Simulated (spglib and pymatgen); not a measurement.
# MgCd(CO3)2: a form to analyse

```
CELL_PARAMETERS angstrom
      2.42896     1.40236     5.25519
     -2.42896     1.40236     5.25519
      0.00000    -2.80472     5.25519
ATOMIC_POSITIONS crystal
  Mg 0.50000 0.50000 0.50000
  Cd 0.00000 0.00000 0.00000
  C  0.24478 0.24478 0.24478
  C  0.75522 0.75522 0.75522
  O  0.49523 0.96402 0.27654
  O  0.50477 0.03598 0.72346
  O  0.96402 0.27654 0.49523
  O  0.03598 0.72346 0.50477
  O  0.27654 0.49523 0.96402
  O  0.72346 0.50477 0.03598
```

Task: Convert this structure to an XYZ file.

Result: 
```xyz
10
Lattice="2.4290 1.4024 5.2552 -2.4290 1.4024 5.2552 0.0000 -2.8047 5.2552" Properties=species:S:1:pos:R:3 pbc="T T T"
Mg     0.0000     0.0000     7.8828
Cd     2.4290     1.4024     5.2552
C      0.0000     0.0000     3.8592
C      0.0000     0.0000    11.9064
O     -1.1387     1.2708     9.1219
O      1.1387    -1.2708     6.6437
O      1.6699     0.3507     9.1219
O     -1.6699    -0.3507     6.6437
O     -0.5312    -1.6215     9.1219
O      0.5312     1.6215     6.6437
```

Structure: Materials Project mp-1222080, relaxed with DFT. By spglib and pymatgen, symprec 0.01 Å.
